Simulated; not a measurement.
The lowest singlet and triplet of C8H8 (SMILES C=c1ccc(=C)cc1); geometries from B3LYP-D3(BJ)/def2-TZVP, each state relaxed from the structure named, with no frequency check.
Singlet at the triplet's geometry (charge 0, multiplicity 1):
```xyz
16

C     -2.81590    -0.10970     0.46293
C     -1.40333    -0.05467     0.23070
C     -0.52865    -0.98831     0.81868
C      0.83588    -0.93515     0.59436
C      1.40333     0.05467    -0.23070
C      2.81590     0.10970    -0.46293
C      0.52865     0.98831    -0.81868
C     -0.83588     0.93515    -0.59436
H     -3.24366    -0.87238     1.09738
H     -3.48051     0.61042     0.00806
H     -0.93716    -1.76111     1.45819
H      1.48469    -1.66676     1.06004
H      3.24366     0.87238    -1.09738
H      3.48051    -0.61042    -0.00806
H      0.93716     1.76111    -1.45819
H     -1.48469     1.66676    -1.06004
```

```csv
level,"gap E(singlet) − E(triplet), vertical, at the triplet's geometry (kcal/mol)",cost
R-HF/cc-pVDZ,7.49,-
R-SVWN5/def2-TZVPP,-30.49,×1
U-SVWN5/def2-TZVPP,-30.49,×1
R-PBE/def2-TZVPP,-25.71,×1
U-PBE/def2-TZVPP,-25.71,×2
R-r2SCAN/def2-TZVPP,-18.10,×2
U-r2SCAN/def2-TZVPP (spin-contaminated),-19.79,×6
R-B3LYP/def2-TZVPP,-21.83,×2
U-B3LYP/def2-TZVPP (spin-contaminated),-22.13,×5
R-PBE0/def2-TZVPP,-18.64,×2
U-PBE0/def2-TZVPP (spin-contaminated),-20.21,×5
R-BHLYP/def2-TZVPP,-13.85,×2
U-BHLYP/def2-TZVPP (spin-contaminated),-20.05,×5
R-wB97X-V/def2-TZVPP,-17.10,×4
U-wB97X-V/def2-TZVPP (spin-contaminated),-20.81,×10
R-wB97M-V/def2-TZVPP,-18.84,×4
U-wB97M-V/def2-TZVPP (spin-contaminated),-20.84,×10
R-B2PLYP/def2-TZVPP,-24.13,×4
U-B2PLYP/def2-TZVPP (spin-contaminated),-17.74,×8
R-MP2/cc-pVDZ,-43.10,-
R-SCS-MP2/cc-pVDZ,-44.49,-
R-CCSD/cc-pVDZ,-23.46,-
R-CCSD(T)/cc-pVDZ,-28.72,×6
"SA-CASSCF(8,8)/cc-pVDZ",-28.57,-
"SC-NEVPT2 on SA-CASSCF(8,8)/cc-pVDZ",-28.54,-
"FIC-NEVPT4(SD) on SA-CASSCF(8,8)/cc-pVDZ",-28.29,-
"FIC-MRCISD+Q on SA-CASSCF(8,8)/cc-pVDZ",-28.40,-
```

The rows run from -44.49 (R-SCS-MP2/cc-pVDZ) to 7.49 kcal/mol (R-HF/cc-pVDZ). In cc-pVDZ the value moves R-HF 7.49, R-MP2 -43.10, R-CCSD -23.46, R-CCSD(T) -28.72, a shift of -36.21 from R-HF to R-CCSD(T). The 9 R-functionals in def2-TZVPP without D3 or D4 span 16.64, from R-SVWN5 to R-BHLYP.

A positive gap puts the triplet lower; no zero-point energy. R- takes a restricted singlet. U- takes an unrestricted singlet (broken symmetry where lower, unprojected). The triplet is unrestricted in single-reference levels. Active spaces average the two states.

Cores are frozen in the correlated methods.

Doubts at one or more of the structures used: a restricted determinant that unrestricted orbitals would lower (R-HF/cc-pVDZ, R-r2SCAN/def2-TZVPP, R-B3LYP/def2-TZVPP, R-PBE0/def2-TZVPP, R-BHLYP/def2-TZVPP, R-wB97X-V/def2-TZVPP, R-wB97M-V/def2-TZVPP, R-B2PLYP/def2-TZVPP, R-MP2/cc-pVDZ, R-SCS-MP2/cc-pVDZ, R-CCSD/cc-pVDZ, R-CCSD(T)/cc-pVDZ); a spin-contaminated determinant (R-HF/cc-pVDZ, R-MP2/cc-pVDZ, R-SCS-MP2/cc-pVDZ, R-CCSD/cc-pVDZ, R-CCSD(T)/cc-pVDZ).

The values were computed with an electronic-structure code (Gaussian basis) for Hartree–Fock, density functionals and correlated methods.

Costs are rough ratios of core time to R-PBE/def2-TZVPP (about 30 s over the structures, on one shared machine); a dash marks a level with no comparable run of its own.

The program is a quantum-chemistry and plane-wave code.
